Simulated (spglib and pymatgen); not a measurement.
A powder of SmB2Rh2C is tetragonal.

Simulated powder pattern, Cu Kα, λ = 1.54184 Å (kinematic, ideal powder, no thermal factors, no anomalous dispersion; the 18 strongest lines at most, above 1 %, up to 2θ = 90°):

| 2θ (°) | I/Imax (%) |
|---|---|
| 17.26 | 4.5 |
| 24.68 | 34 |
| 34.94 | 29 |
| 35.06 | 21 |
| 37.36 | 100 |
| 47.18 | 28 |
| 50.33 | 6.4 |
| 53.96 | 9.0 |
| 60.04 | 23 |
| 60.12 | 8.6 |
| 64.26 | 21 |
| 68.41 | 2.1 |
| 68.94 | 8.5 |
| 71.46 | 4.5 |
| 73.79 | 3.4 |
| 79.68 | 10.0 |
| 81.13 | 20 |
| 87.27 | 2.2 |

What lattice and cell parameters give these lines?

Centring I, a = b = 3.853 Å, c = 10.273 Å, α = β = γ = 90.00°. Lines: 17.26° (002), 24.68° (101), 34.94° (004), 35.06° (103), 37.36° (112), 47.18° (200), 50.33° (105), 53.96° (211), 60.04° (204), 60.12° (213), 64.26° (116), 68.41° (107), 68.94° (220), 71.46° (215), 73.79° (008), 79.68° (224), 81.13° (312), 87.27° (217). The structure behind the pattern has space group I4/mmm (No. 139); the lines alone need not fix it.

Coordinates from mp-567077 of the Materials Project (computed, not measured). Worked out with spglib and pymatgen to 0.01 Å.
